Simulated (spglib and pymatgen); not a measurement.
**KNdO2 in P6₃/mmc**

Space group P6₃/mmc (No. 194); a = 3.615 Å, b = 3.615 Å, c = 12.537 Å, α = 90.00°, β = 90.00°, γ = 120.00°

| atom | site | symmetry | x | y | z |
|---|---|---|---|---|---|
| K | 2d | -6m2 | 0.6667 | 0.3333 | 0.2500 |
| Nd | 2a | -3m. | 0.0000 | 0.0000 | 0.0000 |
| O | 4f | 3m. | 0.3333 | 0.6667 | 0.0963 |

**Question.** How many optical modes are there at Γ, of which symmetry, and which show in IR and Raman spectra?

**Answer.** Point group 6/mmm, 8 atoms in the primitive cell, 24 modes. Γ = A1g + 2B1g + E1g + 2E2g + 3A2u + 2B2u + 3E1u + 2E2u. Acoustic: A2u + E1u. IR active: 2A2u + 2E1u. Raman active: A1g + E1g + 2E2g. Silent: 2B1g + 2B2u + 2E2u. (Labels as in phonopy's character tables, standard setting.)

Coordinates from mp-768864 of the Materials Project (computed, not measured). By spglib and pymatgen, symprec 0.01 Å.
